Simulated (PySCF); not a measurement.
Gas-phase reaction: PO2 + 2 H2 = P + 2 H2O

Method: PySCF energies (xtb for GFN2) plus ideal-gas RRHO corrections (1 bar). The comparison is the NASA 1993 polynomial table, which mixes measured and estimated data. After a fit of one offset per element over all species, the range-separated, M06-2X, PBE0/def2-QZVP and CCSD(T)/def2-TZVPP enthalpies, where run, lie to one side of the table for PO2 (+39 kJ/mol): a fault of the table's entry, another state or a shared error of the levels is possible; this was not checked at source. † marks an energy on the PBE0/def2-TZVP geometry and frequencies; other levels use their own. CCSD(T) freezes the core. 6-31G* has spherical d functions here. Open shells (unrestricted): PO2 (multiplicity 2), P (multiplicity 4); the rest are closed-shell singlets. GFN2 has no spin-polarisation term. CCSD(T) isn't extrapolated to the basis-set limit; its ΔH°(298 K) is 21.7 kJ in def2-SVP and 94.5 kJ in def2-TZVPP. The harmonic model lacks anharmonicity and excited electronic states, which grow with temperature; levels with a mode under 35 cm⁻¹ are left out. The table's entry may be an old estimate for PO2 (not checked at source).

ΔH° and ΔS° at 298 K: table 147 kJ, 26 J/K; BLYP/def2-TZVP† 205 kJ, 25 J/K; CCSD(T)/def2-TZVPP† 94 kJ, 25 J/K; GFN2-xTB 269 kJ, 23 J/K; HF/6-31G* -68 kJ, 27 J/K; M06-2X/def2-TZVP† 138 kJ, 25 J/K.

**Question.** With the heat capacities included, give log10 K at 600, 1200, 1600, 1800, 2500 K for each.

**Answer.** 
```
T (K)  table  BLYP/def2-TZVP†  CCSD(T)/def2-TZVPP†  GFN2-xTB  HF/6-31G*  M06-2X/def2-TZVP†
-----  -----  ---------------  -------------------  --------  ---------  -----------------
600    -11.6            -16.7                 -7.0     -22.3        7.2              -10.8
1200    -5.6             -8.1                 -3.2     -10.9        3.9               -5.1
1600    -4.1             -6.0                 -2.4      -8.1        3.0               -3.8
1800    -3.6             -5.3                 -2.1      -7.2        2.7               -3.3
2500    -2.6             -3.8                 -1.4      -5.2        2.0               -2.3
```
Ten kJ in ΔG° is worth 0.87 decades in K at 600 K and 0.21 at 2500 K. Holding ΔH° and ΔS° at their 298 K values would give -1.7 (table), -3.0 (BLYP/def2-TZVP†), -0.6 (CCSD(T)/def2-TZVPP†) at 2500 K.
